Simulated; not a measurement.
# YBe (built on the sites of a database entry of YMg): from the cell to its phonons

Task: relax YBe (built on the sites of a database entry of YMg), then find its harmonic phonons.

Method: DFT r2SCAN, scalar-relativistic, plane waves, PAW.

Most raw output is cut from this account.

The structure was built from a prototype and need not be the compound's stable phase.

## Step 1: Set-up

The structure is cubic, space group Pm-3m (No. 221). Conventional cell: a = 3.572 Å, b = 3.572 Å, c = 3.572 Å, α = 90.00°, β = 90.00°, γ = 90.00°. Nearest to Y lie 8 Be at 3.09 Å. Nearest to Be lie 8 Y at 3.09 Å. Farther neighbours are not listed.

## Step 2: Relaxation

The cell and atoms are relaxed, since residual forces and stress would shift the frequencies.

The input, input.yaml:

```yaml
crystal:
  lattice:
    - [3.57183, 0.0, 0.0]
    - [0.0, 3.57183, 0.0]
    - [0.0, 0.0, 3.57183]
  atoms:
    - { symbol: "Y", position: [0.5, 0.5, 0.5] }
    - { symbol: Be, position: [0.0, 0.0, 0.0] }
kpoints:
  mp_grid: { grid: [10, 10, 10] }
hamiltonian:
  xc: r2scan
scf:
  occupations: { method: gaussian, width: 0.1 }
output:
  forces: true
  stress: true
  eigenvalues: true
  write_density: true
  write_potential: true
  elf: true
  volumetric_format: npy
relax:
  adjacent_minimum: "off"
  f_tol: 0.005
  max_steps: 80
  cell: { stress_tol: 0.05 }
```

On the command line:

```sh
dft run input.yaml --threads 4 --pin off --max-ram 7168MiB --backend cpu --events-out ev --progress --plain --runs-dir out
```

The job ended after 15 s (4 threads of AMD EPYC 7R43, shared host; peak memory 0.45 GiB).

Step by step:

| step | energy less that of the first step (eV) | largest force component (eV/Å) | pressure (GPa) | volume (Å³) |
| --- | --- | --- | --- | --- |
| 1 | 0.0000 | 0.0000 | -6.41 | 45.57 |
| 2 | -0.1095 | 0.0000 | 1.82 | 39.22 |
| 3 | -0.1153 | 0.0000 | -0.25 | 40.47 |
| 4 | -0.1154 | 0.0000 | -0.01 | 40.32 |
| 5* | -0.1149 | 0.0000 | -0.01 | 40.32 |

Relaxation steps marked * repeat the geometry before them on a plane-wave basis chosen anew for their cell, so energy and pressure can jump there.

The run keeps the 48 symmetry operations that it works with, so distortions that break them were not tested.

| conventional cell, symmetrised | before | after | change |
| --- | --- | --- | --- |
| a (Å) | 3.572 | 3.429 | -4.0 % |
| b (Å) | 3.572 | 3.429 | -4.0 % |
| c (Å) | 3.572 | 3.429 | -4.0 % |
| volume (Å³/atom) | 22.78 | 20.16 | -11.5 % |

The relaxed structure:

```xyz
2
Lattice="3.4290 0.0000 0.0000 0.0000 3.4290 0.0000 0.0000 0.0000 3.4290" Properties=species:S:1:pos:R:3 pbc="T T T"
Y     1.7145    1.7145    1.7145
Be    0.0000    0.0000    0.0000
```

Numbers from this step:

- pressure: -0.008577 GPa
- volume per atom: 20.16 Å³
- gap on the k-mesh: 0 eV

Electrostatic potential energy in the ac plane at fractional y = 0.000, with atoms of Be within 0.2 Å of it. With pseudopotentials it is smooth inside the atoms' cores, unlike the true potential.

Ten even steps from '0' (-30 eV) to '9' (13 eV), each cell a mean:
```
00378999998620
13589999998752
66789999999876
88999999999988
99999999999999
99999998999999
99999988899999
99999988999999
99999999999999
89999999999998
77889999999887
23689999999753
00379999998630
00278999998610
```
Columns run along a (3.4 Å; values clipped at the 3rd and 97th percentile), rows up along c (3.4 Å). Atoms in or near the plane, at fractional coordinates: Be at (0.00, 0.00).

ELF in the ac plane at fractional y = 0.000, with atoms of Be within 0.2 Å of it. It is the smooth field of the valence electrons, not physical close to the nuclei.

Values, 14 rows by 14 columns, each cell a mean:
```
0.01 0.04 0.22 0.57 0.73 0.75 0.75 0.75 0.75 0.75 0.70 0.49 0.17 0.03
0.12 0.20 0.41 0.63 0.71 0.71 0.69 0.69 0.70 0.71 0.70 0.59 0.36 0.17
0.45 0.51 0.60 0.66 0.66 0.63 0.59 0.57 0.59 0.63 0.67 0.66 0.59 0.49
0.71 0.70 0.69 0.65 0.58 0.49 0.41 0.39 0.43 0.50 0.60 0.67 0.70 0.70
0.76 0.75 0.70 0.61 0.47 0.33 0.24 0.21 0.25 0.35 0.50 0.63 0.71 0.75
0.77 0.74 0.68 0.56 0.38 0.23 0.14 0.11 0.15 0.25 0.43 0.59 0.70 0.75
0.77 0.74 0.67 0.53 0.34 0.18 0.10 0.08 0.11 0.21 0.39 0.57 0.69 0.75
0.77 0.74 0.68 0.55 0.37 0.21 0.13 0.10 0.14 0.24 0.41 0.59 0.69 0.75
0.77 0.75 0.70 0.60 0.45 0.31 0.21 0.18 0.23 0.33 0.49 0.63 0.71 0.75
0.73 0.72 0.70 0.65 0.55 0.45 0.37 0.34 0.38 0.47 0.58 0.66 0.71 0.73
0.54 0.58 0.64 0.67 0.65 0.60 0.55 0.53 0.56 0.61 0.65 0.66 0.63 0.57
0.16 0.25 0.45 0.64 0.70 0.70 0.68 0.67 0.68 0.70 0.69 0.60 0.41 0.22
0.01 0.05 0.25 0.58 0.72 0.75 0.74 0.74 0.74 0.75 0.70 0.51 0.20 0.04
0.00 0.01 0.16 0.54 0.73 0.77 0.77 0.77 0.77 0.76 0.71 0.45 0.12 0.01
```
Columns run along a (3.4 Å), rows up along c (3.4 Å). Atoms in or near the plane, at fractional coordinates: Be at (0.00, 0.00).

Valence density in the ac plane at fractional y = 0.000, with atoms of Be within 0.2 Å of it. It is the smooth field of the valence electrons, not physical close to the nuclei.

Values in e/Å³, 14 rows by 14 columns, each cell a mean:
```
0.09 0.13 0.18 0.20 0.18 0.16 0.14 0.14 0.15 0.16 0.19 0.20 0.18 0.12
0.16 0.18 0.20 0.19 0.17 0.15 0.14 0.13 0.14 0.15 0.18 0.20 0.20 0.18
0.20 0.20 0.19 0.18 0.16 0.14 0.13 0.12 0.13 0.14 0.16 0.18 0.20 0.20
0.19 0.18 0.17 0.16 0.14 0.12 0.12 0.11 0.12 0.13 0.14 0.16 0.18 0.19
0.17 0.16 0.15 0.14 0.12 0.11 0.10 0.10 0.10 0.11 0.13 0.14 0.15 0.16
0.15 0.15 0.14 0.13 0.11 0.10 0.09 0.09 0.10 0.10 0.12 0.13 0.14 0.15
0.14 0.14 0.13 0.12 0.11 0.10 0.09 0.09 0.09 0.10 0.11 0.12 0.13 0.14
0.15 0.14 0.14 0.12 0.11 0.10 0.09 0.09 0.09 0.10 0.12 0.13 0.14 0.14
0.16 0.16 0.15 0.14 0.12 0.11 0.10 0.10 0.10 0.11 0.12 0.14 0.15 0.16
0.18 0.18 0.17 0.15 0.13 0.12 0.11 0.11 0.11 0.12 0.14 0.16 0.17 0.18
0.20 0.20 0.19 0.17 0.15 0.14 0.12 0.12 0.13 0.14 0.16 0.18 0.19 0.20
0.17 0.19 0.20 0.19 0.17 0.15 0.14 0.13 0.14 0.15 0.17 0.19 0.20 0.18
0.10 0.14 0.19 0.20 0.18 0.16 0.14 0.14 0.15 0.16 0.18 0.20 0.18 0.13
0.05 0.10 0.17 0.20 0.18 0.16 0.15 0.14 0.15 0.17 0.19 0.20 0.16 0.09
```
Columns run along a (3.4 Å), rows up along c (3.4 Å). Atoms in or near the plane, at fractional coordinates: Be at (0.00, 0.00).

In this step the volume went from 22.78 to 20.16 Å³/atom.

## Step 3: Bringing the structure to rest

The relaxation is repeated from its end on the same settings, as a check that it has come to rest.

input.yaml, the sections that differ from step 2:

```yaml
crystal:
  lattice:
    - [3.4289650236, 0.0, 0.0]
    - [0.0, 3.4289650236, 0.0]
    - [0.0, 0.0, 3.4289650236]
  atoms:
    - { symbol: "Y", position: [0.5, 0.5, 0.5] }
    - { symbol: Be, position: [0.0, 0.0, 0.0] }
output:
  forces: true
  stress: true
  eigenvalues: true
# kpoints, hamiltonian, scf, relax: as in step 2
```

Wall time 6.3 s (4 threads); peak memory 0.46 GiB.

Little changed from the start: no atom moved by 0.005 Å and no cell edge by 0.1 %.

Numbers from this step:

```
pressure : -0.008581 GPa
```

In this step the volume went from 20.16 to 20.16 Å³/atom.

## Step 4: Tight relaxation

Phonons need a cell at rest on their own settings, so the relaxation is repeated with tight tolerances on forces and stress on the k mesh and occupations of the first response run.

input.yaml, the sections that differ from step 3:

```yaml
kpoints:
  mp_grid: { grid: [12, 12, 12] }
scf:
  occupations: { method: methfessel_paxton, width: 0.15 }
relax:
  adjacent_minimum: "off"
  f_tol: 0.001
  max_steps: 60
  cell: { stress_tol: 0.01 }
# crystal, hamiltonian, output: as in step 3
```

Wall time 17 s (4 threads); peak memory 0.49 GiB.

Little changed from the start: no atom moved by 0.005 Å and no cell edge by 0.1 %.

Numbers from this step:

* pressure: -8.20e-5 GPa
* volume per atom: 20.18 Å³

The forces vanish by symmetry and the pressure is 0.000 GPa, within the tolerances set. The cell now holds 20.18 Å³/atom.

## Step 5: Linear response at the zone centre

The zone centre comes first: it holds the modes that light can see, as far as symmetry allows. No field response is asked, since the mesh shows no gap.

input.yaml, the sections that differ from step 4:

```yaml
crystal:
  lattice:
    - [3.4302268879, 0.0, 0.0]
    - [0.0, 3.4302268879, 0.0]
    - [0.0, 0.0, 3.4302268879]
  atoms:
    - { symbol: "Y", position: [0.5, 0.5, 0.5] }
    - { symbol: Be, position: [0.0, 0.0, 0.0] }
output:
  eigenvalues: true
phonons:
  method: dfpt
# kpoints, hamiltonian, scf: as in step 4
# relax: removed
```

Wall time 45 s (4 threads); peak memory 1.1 GiB; 2 min of CPU time.

This step gave:

```yaml
sum_rule_residual_before_enforcement: 6.70e-5 eV/Å²
point_group: m-3m
highest_optical_mode_at_the_zone_centre_no_lo_to_term: 359.9 cm⁻¹
lowest_optical_zone_centre_mode: 359.9 cm⁻¹
```

Patterns of degenerate modes are one choice out of their space. Modes at Γ, with each element's share of the kinetic energy:

| mode | frequency (cm⁻¹) | symmetry | Y % | Be % |
| --- | --- | --- | --- | --- |
| 1 | 0.0 | acoustic | 91 | 9 |
| 2 | 0.0 | acoustic | 91 | 9 |
| 3 | 0.0 | acoustic | 91 | 9 |
| 4 | 359.9 | T1u | 9 | 91 |
| 5 | 359.9 | T1u | 9 | 91 |
| 6 | 359.9 | T1u | 9 | 91 |

Displacements in mode 5 (359.9 cm⁻¹), the largest set to 1:
```
Y1  -0.10  0.00  0.00
Be2  1.00  0.00  0.00
```

Before it was imposed, the acoustic sum rule was missed by 6.7e-5 eV/Å². Small misses are needed for a sound result but don't prove that mesh and cutoff are converged. The lowest optical mode is real, 360 cm⁻¹.

## Step 6: Response at finite wavevector

Stability and thermal properties need the whole zone. Linear response on a 4×4×4 q mesh gives force constants as far as a supercell of that size would.

Edit input.yaml of step 5 so:

```diff
@@ -18 +18,8 @@
   method: dfpt
+  qmesh: [4, 4, 4]
+  temperatures: { t_max: 1000, t_step: 50 }
+  qpath:
+    path:
+      - [[0.0, 0.0, 0.0], [0.0, 0.5, 0.0], [0.5, 0.5, 0.0], [0.0, 0.0, 0.0], [0.5, 0.5, 0.5], [0.0, 0.5, 0.0]]
+      - [[0.5, 0.5, 0.5], [0.5, 0.5, 0.0]]
+    npoints: 10
```

It took 29 min on 4 threads; peak memory 1.8 GiB.

Numbers from this step:

```
lowest frequency on the path                               : 0 cm⁻¹
highest frequency on the path or at a solved wavevector    : 392.3 cm⁻¹
mean frequency                                             : 215 cm⁻¹
Debye temperature (second moment)                          : 451 K
logarithmic mean frequency                                 : 182.6 cm⁻¹
lowest mode on the q mesh (acoustic modes at Γ apart)      : 42.17 cm⁻¹
zero-point energy per atom                                 : 39.98 meV
heat capacity at 300 K                                     : 22.43 J/(mol atoms K)
vibrational entropy at 300 K                               : 29.58 J/(mol atoms K)
edges of the widest gap between branches, on path and mesh : 177.6, 226.5 cm⁻¹
```

Frequencies (cm⁻¹) solved at each irreducible wavevector; negative means imaginary. Frequencies by wavevector, by row:

| q in reciprocal lattice units | star | mode 1 | mode 2 | mode 3 | mode 4 | mode 5 | mode 6 |
| --- | --- | --- | --- | --- | --- | --- | --- |
| 0 0 0 | 1 | 0 | 0 | 0 | 359.9 | 359.9 | 359.9 |
| 0 0 0.25 | 6 | 77.7 | 77.7 | 110.2 | 331.1 | 367.7 | 367.7 |
| 0 0 -0.5 | 3 | 111.2 | 111.2 | 163.9 | 270.3 | 373.8 | 373.8 |
| 0 0.25 0.25 | 12 | 83 | 85.4 | 137.7 | 318.5 | 321.7 | 376.9 |
| 0 0.25 -0.5 | 12 | 89 | 102 | 133.9 | 233.2 | 317.7 | 384.7 |
| 0 -0.5 -0.5 | 3 | 42.2 | 42.2 | 52.8 | 255.3 | 255.3 | 392.3 |
| 0.25 0.25 0.25 | 8 | 113.2 | 122.1 | 122.1 | 322.9 | 337.2 | 337.2 |
| 0.25 0.25 -0.5 | 12 | 70.2 | 143.3 | 149.2 | 227.7 | 336.6 | 343.2 |
| 0.25 -0.5 -0.5 | 6 | 125.8 | 125.8 | 135.4 | 247.8 | 247.8 | 358.2 |
| -0.5 -0.5 -0.5 | 1 | 177.6 | 177.6 | 177.6 | 266 | 266 | 266 |

Interpolated from a 4×4×4 q mesh. Phonon branches along the path, in cm⁻¹:

| point | branch 1 | branch 2 | branch 3 | branch 4 | branch 5 | branch 6 |
| --- | --- | --- | --- | --- | --- | --- |
| Γ | 0 | 0 | 0 | 360 | 360 | 360 |
| halfway | 78 | 78 | 110 | 331 | 368 | 368 |
| X | 111 | 111 | 164 | 270 | 374 | 374 |
| halfway | 89 | 102 | 134 | 233 | 318 | 385 |
| M | 42 | 42 | 53 | 255 | 255 | 392 |
| halfway | 83 | 85 | 138 | 318 | 322 | 377 |
| Γ | 0 | 0 | 0 | 360 | 360 | 360 |
| halfway | 113 | 122 | 122 | 323 | 337 | 337 |
| R | 178 | 178 | 178 | 266 | 266 | 266 |
| halfway | 70 | 143 | 149 | 228 | 337 | 343 |
| X | 111 | 111 | 164 | 270 | 374 | 374 |
| jump to R | 178 | 178 | 178 | 266 | 266 | 266 |
| halfway | 126 | 126 | 135 | 248 | 248 | 358 |
| M | 42 | 42 | 53 | 255 | 255 | 392 |

Tetrahedra on a 20×20×20 mesh, mean over bins of 5 cm-1. Interpolated from a 4×4×4 q mesh. Phonon density of states against wavenumber; read off at these points:

| wavenumber (cm⁻¹) | phonon density of states (1/cm⁻¹/cell) |
| --- | --- |
| 2 | 0 |
| 18 | 3.3e-4 |
| 28 | 7.8e-4 |
| 42 | 0.00193 |
| 58 | 0.00756 |
| 68 | 0.0159 |
| 82 | 0.0336 |
| 88 | 0.0483 |
| 98 | 0.0326 |
| 112 | 0.0289 |
| 122 | 0.0251 |
| 138 | 0.0486 |
| 152 | 0.0157 |
| 162 | 0.00781 |
| 178 | 6.2e-4 |
| 192 | 0 |
| 202 | 0 |
| 218 | 0 |
| 232 | 0.00794 |
| 242 | 0.0154 |
| 252 | 0.0239 |
| 258 | 0.0197 |
| 272 | 0.0150 |
| 282 | 0.0132 |
| 298 | 0.0132 |
| 312 | 0.0129 |
| 328 | 0.0147 |
| 338 | 0.0154 |
| 352 | 0.0218 |
| 368 | 0.0384 |
| 372 | 0.0397 |
| 378 | 0.0271 |
| 392 | 0.00356 |

The partial phonon density of states has structure finer than the step of the table below, so its rows give means over 10 cm⁻¹, whole bins alone (the curve runs from -10 to 414 cm⁻¹). Peaks (cm⁻¹: height): Be 251.3: 0.0216, 275.3: 0.0196, 304.6: 0.0184, 328.6: 0.0211, 347.2: 0.0256, 371.2: 0.0374; Y 88.6: 0.0425, 139.3: 0.0456.

Phonopy on the run's constants, 17x17x17 mesh, Gaussian sigma 3.0 cm-1. Interpolated from a 4×4×4 q mesh. Partial phonon density of states against wavenumber; means over each step; values in 1/cm⁻¹/cell:

| wavenumber (cm⁻¹) | Be | Y |
| --- | --- | --- |
| 0 | 5.3e-6 | 4.7e-5 |
| 10 | 3.9e-6 | 5.5e-5 |
| 20 | 4.8e-5 | 4.8e-4 |
| 30 | 8.0e-5 | 8.6e-4 |
| 40 | 2.0e-4 | 0.00185 |
| 50 | 7.5e-4 | 0.00383 |
| 60 | 0.00131 | 0.00842 |
| 70 | 0.00223 | 0.0167 |
| 80 | 0.00261 | 0.0266 |
| 90 | 0.00329 | 0.0378 |
| 100 | 0.00234 | 0.0286 |
| 110 | 0.00215 | 0.0269 |
| 120 | 0.00174 | 0.0235 |
| 130 | 0.00175 | 0.0285 |
| 140 | 0.00151 | 0.0398 |
| 150 | 7.5e-4 | 0.0196 |
| 160 | 3.4e-4 | 0.01000 |
| 170 | 9.3e-5 | 0.00458 |
| 180 | 5.4e-6 | 8.0e-4 |
| 190 | 0 | 2.3e-6 |
| 200 | 0 | 0 |
| 210 | 0 | 0 |
| 220 | 2.0e-4 | 4.0e-5 |
| 230 | 0.00555 | 0.00127 |
| 240 | 0.0102 | 0.00269 |
| 250 | 0.0194 | 0.00478 |
| 260 | 0.0141 | 0.00294 |
| 270 | 0.0132 | 0.00138 |
| 280 | 0.0159 | 0.00170 |
| 290 | 0.00735 | 5.4e-4 |
| 300 | 0.0144 | 9.1e-4 |
| 310 | 0.0130 | 7.0e-4 |
| 320 | 0.00959 | 4.3e-4 |
| 330 | 0.0184 | 7.1e-4 |
| 340 | 0.0129 | 4.5e-4 |
| 350 | 0.0221 | 7.6e-4 |
| 360 | 0.0308 | 0.00111 |
| 370 | 0.0357 | 6.8e-4 |
| 380 | 0.0252 | 1.4e-4 |
| 390 | 0.0105 | 1.2e-5 |
| 400 | 3.8e-4 | 0 |

Second derivatives of the energy by pair, one row for each kind of neighbour of each atom listed. Each entry sums the pair over the periodic images of the supercell that the q mesh stands for, and in a polar crystal it holds the long-range dipole part too. Force constants by pair, by row:

| atom | neighbour | distance (Å) | third of the trace (eV/Å²) | along the pair's line (eV/Å²) |
| --- | --- | --- | --- | --- |
| Y1 | itself | 0 | 5.811 | – |
| Y1 | Be | 2.971 | -0.4378 | -1.142 |
| Y1 | Y | 3.43 | -0.4407 | -1.301 |
| Y1 | Y | 4.851 | 0.0986 | 0.304 |
| Y1 | Be | 5.688 | -0.0169 | -0.0219 |
| Y1 | Y | 5.941 | -0.0815 | -0.3154 |
| Y1 | Y | 6.86 | 0.0629 | -0.0372 |
| Y1 | Be | 7.476 | -0.0019 | -0.0168 |
| Be2 | itself | 0 | 3.314 | – |
| Be2 | Y | 2.971 | -0.4378 | -1.142 |
| Be2 | Be | 3.43 | 0.1838 | 0.7471 |
| Be2 | Be | 4.851 | -8.00e-4 | -0.0267 |
| Be2 | Y | 5.688 | -0.0169 | -0.0219 |
| Be2 | Be | 5.941 | -0.0365 | -0.0685 |
| Be2 | Be | 6.86 | -0.0563 | -0.2074 |
| Be2 | Y | 7.476 | -0.0019 | -0.0168 |

Harmonic thermodynamic functions per atom, from the density of states. Interpolated from a 4×4×4 q mesh. Thermodynamic functions, by row:

| T (K) | F_vib (meV/atom) | S (J/mol-atom/K) | C_V (J/mol-atom/K) |
| --- | --- | --- | --- |
| 0 | 39.98 | 0 | 0 |
| 50 | 39.56 | 2.894 | 6.113 |
| 100 | 36.39 | 9.395 | 12.96 |
| 200 | 20.4 | 20.95 | 19.96 |
| 300 | -6.01 | 29.58 | 22.43 |
| 400 | -40.23 | 36.2 | 23.46 |
| 500 | -80.58 | 41.49 | 23.97 |
| 600 | -125.9 | 45.89 | 24.26 |
| 700 | -175.5 | 49.64 | 24.44 |
| 800 | -228.7 | 52.91 | 24.55 |
| 900 | -285 | 55.81 | 24.63 |
| 1000 | -344.2 | 58.41 | 24.69 |

Harmonic mean-square displacement, third of the trace. Interpolated from a 4×4×4 q mesh. Mean square displacements, by row:

| T (K) | Y1 U_eq (Å²) | Be2 U_eq (Å²) |
| --- | --- | --- |
| 0 | 0.00179 | 0.00698 |
| 100 | 0.0032 | 0.00857 |
| 300 | 0.00845 | 0.01672 |
| 600 | 0.01667 | 0.03131 |

Symmetry leaves 10 wavevectors to solve. The lowest mode among them, the acoustic zeros apart, lies at q = (0, -0.5, -0.5) and is real, 42.2 cm⁻¹.

## Step 7: Results

```yaml
space_group_after_relaxation_within_0p01_a: Pm-3m
volume_per_atom: 20.2 Å³
electronic_character: no gap on this mesh
highest_optical_mode_at_the_zone_centre_no_lo_to_term: 360 cm⁻¹
lowest_optical_zone_centre_mode: 360 cm⁻¹
lowest_mode_on_the_q_mesh_acoustic_modes_at_gamma_apart: 42.2 cm⁻¹
highest_frequency_on_the_path_or_at_a_solved_wavevector: 392 cm⁻¹
zero_point_energy_per_atom: 40.0 meV
heat_capacity_at_300_k: 22.4 J/(mol atoms K)
vibrational_entropy_at_300_k: 29.6 J/(mol atoms K)
debye_temperature_second_moment: 451 K
imaginary_modes_on_the_4x4x4_q_mesh: none
```

In words: The structure is a minimum as far as tested: no mode is imaginary at the 10 irreducible wavevectors of the 4×4×4 mesh, and the softest away from the acoustic zeros lies at 42 cm⁻¹. The optical modes at Γ form one degenerate level at 360 cm⁻¹. The highest mode in this list at Γ, 359.9 cm⁻¹, is mostly motion of Be (91 % of the kinetic energy). On the path and the mesh, the widest gap between branches runs from 178 to 226 cm⁻¹. With no gap, or one that is small against the smearing, the frequencies hang on the k mesh and the smearing, most of all near Kohn anomalies. The phonon runs are without spin polarisation, although the cell has an odd electron count. The starting cell was built on a prototype and not taken from a measurement, so the phase need not exist. These are harmonic frequencies at zero temperature: anharmonic shifts, linewidths and thermal expansion are left out.

[Logs are printed without paths, hosts, clocks, repeated set-up lines and the standing remarks that a program may print on its own settings, such as how far it seeks lower states.]

[Hosts, paths, dates, database ids (printed as entryN), source tags and the programs' standing remarks are cut or masked in the printed files.]
